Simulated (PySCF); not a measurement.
Gas-phase reaction: GaH + 3 O + H2 → Ga(OH)3

Energies from PySCF (xtb for GFN2), thermal terms from the rigid-rotor harmonic-oscillator model, ideal gas at 1 bar. † marks an energy on the PBE0/def2-TZVP geometry and frequencies; other levels use their own. 6-31G* has spherical d functions here. Open shells (unrestricted): O (multiplicity 3, electronic degeneracy 9); the rest are closed-shell singlets. GFN2 has no spin-polarisation term. Spin-orbit splitting is ignored; it lowers the true energy and changes the entropy of O. B3LYP is the form with VWN-RPA correlation. Ga: all electrons, no relativistic terms. GaH, Ga(OH)3: computed as isolated molecules; such fragments, hydroxides, amides, oligomers or adducts are transient or little studied in the gas. The harmonic model lacks anharmonicity and excited electronic states, which grow with temperature; levels with a mode under 35 cm⁻¹ are left out.

ΔH° and ΔS° at 298 K: B3LYP/6-31G* -1543 kJ, -497 J/K; B3LYP/def2-TZVP† -1618 kJ, -499 J/K; GFN2-xTB -2710 kJ, -495 J/K.

Question: With the heat capacities included, give log10 K (1 bar) at 600, 800, 1800, 2000, 2500 K from B3LYP/6-31G*, B3LYP/def2-TZVP†, GFN2-xTB.

Answer: 
```tsv
T (K)	B3LYP/6-31G*	B3LYP/def2-TZVP†	GFN2-xTB
600	108.2	114.6	209.9
800	74.5	79.3	150.9
1800	18.5	20.5	52.6
2000	14.0	15.9	44.7
2500	6.0	7.5	30.6
```
